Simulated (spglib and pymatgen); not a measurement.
**Ta₆Si₇Ni₁₆ in Fm-3m**

```cif
data_Ni64Si28Ta24
_chemical_formula_sum 'Ta24 Si28 Ni64'
_space_group_name_H-M_alt 'Fm-3m'
_space_group_IT_number 225
_space_group_name_Hall '-F 4 2 3'
_cell_length_a 11.14623
_cell_length_b 11.14623
_cell_length_c 11.14623
_cell_angle_alpha 90.000
_cell_angle_beta 90.000
_cell_angle_gamma 90.000
loop_
_atom_site_label
_atom_site_type_symbol
_atom_site_symmetry_multiplicity
_atom_site_Wyckoff_symbol
_atom_site_fract_x
_atom_site_fract_y
_atom_site_fract_z
_atom_site_occupancy
Ta1 Ta 24 e 0.00000 0.00000 0.29633 1
Si1 Si 4 a 0.00000 0.00000 0.00000 1
Si2 Si 24 d 0.00000 0.25000 0.25000 1
Ni1 Ni 32 f 0.33238 0.33238 0.33238 1
Ni2 Ni 32 f 0.11680 0.11680 0.11680 1
```

**Question.** Do the factor-group analysis of the Γ-point phonons.

**Answer.** Point group m-3m, 29 atoms in the primitive cell, 87 modes. Γ = 3A1g + 3Eg + 3T1g + 5T2g + 3A2u + 3Eu + 10T1u + 5T2u. Acoustic: T1u. IR active: 9T1u. Raman active: 3A1g + 3Eg + 5T2g. Silent: 3T1g + 3A2u + 3Eu + 5T2u. (Labels as in phonopy's character tables, standard setting.)

**Question.** Which tensor components does the point group allow?

**Answer.** 
* **Point group**: m-3m
* **Centre of inversion**: yes
* **Chiral (Sohncke) group**: no
* **Spontaneous polarisation**: forbidden
* **Dielectric tensor**: 1 independent; non-zero ε11, ε22, ε33
* **Piezoelectric tensor**: all zero
* **Elastic tensor**: 3 independent; non-zero C11, C12, C13, C22, C23, C33, C44, C55, C66

(Cartesian frame: a along x, b in the xy plane; Voigt indices.)

Structure: Materials Project mp-4502, relaxed with DFT. Worked out with spglib and pymatgen to 0.01 Å.
